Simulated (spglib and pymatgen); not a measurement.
Space group P2₁/c (No. 14); a = 5.9931 Å, b = 7.6657 Å, c = 11.8155 Å, α = γ = 90.00°, β = 118.03°

| atom | site | symmetry | x | y | z |
|---|---|---|---|---|---|
| Ba | 4e | 1 | 0.0435 | 0.9954 | 0.3102 |
| Ba | 4e | 1 | 0.3216 | 0.8504 | 0.0813 |
| Co | 4e | 1 | 0.3361 | 0.2756 | 0.0816 |
| O | 4e | 1 | 0.2295 | 0.3181 | 0.4237 |
| O | 4e | 1 | 0.1383 | 0.1740 | 0.1393 |
| O | 4e | 1 | 0.6589 | 0.2155 | 0.1779 |
| O | 4e | 1 | 0.3015 | 0.5060 | 0.0775 |

### Question
List the strongest reflections for neutron radiation (λ = 1.5401 Å).

### Answer
Simulated powder pattern, neutron, λ = 1.5401 Å (kinematic, ideal powder, no thermal factors, coherent scattering alone; the 30 strongest lines at most, above 1 %, up to 2θ = 90°):

```
2θ (°)  I/Imax (%)             hkl
------  ----------  --------------
29.12           18           (102)
29.81           21        (-2 0 2)
33.85           25           (200)
34.36           26           (004)
35.87           40           (210)
36.15          100           (031)
36.35           48           (014)
37.11           56        (-2 1 4)
37.54           23           (122)
38.10           32        (-2 2 2)
39.39           36        (-2 2 3)
40.01           29        (-1 1 5)
43.93           23           (033)
45.70           17           (221)
49.71           19           (025)
51.88           20           (133)
57.95           29        (-2 4 3)
60.37           24           (204)
61.92           40        (-4 0 4)
62.87           24        (-2 0 8)
66.14           20           (045)
70.91           21        (-3 3 7)
72.88           18           (153)
73.46           29  (-4 3 3)+(046)
73.65           26        (-1 5 5)
74.13           19           (060)
79.96           41           (235)
80.11           35        (-4 3 7)
82.57           21        (-2 3 9)
87.56           17           (351)
```

Coordinates from mp-16887 of the Materials Project (computed, not measured). Worked out with spglib and pymatgen to 0.01 Å.
